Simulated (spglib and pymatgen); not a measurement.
K$_{3}$NaFeCl$_{6}$: a form to analyse

This cell was written in a non-standard basis with a shifted origin.

```
K3NaFeCl6
1.0
   12.86098    -7.42529     2.31173
    0.00000     7.42529    -2.31173
    6.43049    -3.71265     4.62347
Cl Fe K Na
6 1 3 1
Direct
  0.61910   0.60090   0.52739
  0.95625   0.87473   0.85310
  0.68242   0.60090   0.85310
  0.34528   0.87473   0.80121
  0.95625   0.32708   0.57927
  0.34528   0.32708   0.52739
  0.65076   0.60090   0.19024
  0.15076   0.60090   0.69024
  0.65076   0.10090   0.19024
  0.65076   0.10090   0.69024
  0.15076   0.60090   0.19024
```

Problem. Determine the space group and list the independent atoms.

Solution. Trigonal, point group -3m, Pearson symbol hR11; the primitive cell holds 11 atoms. Sites, in one of the equivalent choices of origin:

Space group R-3m, hexagonal axes (No. 166); a = b = 12.8610 Å, c = 6.9352 Å, α = β = 90.00°, γ = 120.00°

```tsv
atom	site	symmetry	x	y	z
K	9e	.2/m	0.0000	0.5000	0.0000
Na	3a	-3m	0.0000	0.0000	0.0000
Fe	3b	-3m	0.0000	0.0000	0.5000
Cl	18h	.m	0.1825	0.0913	0.2858
```

Coordinates from mp-752477 of the Materials Project (computed, not measured). By spglib and pymatgen, symprec 0.01 Å.
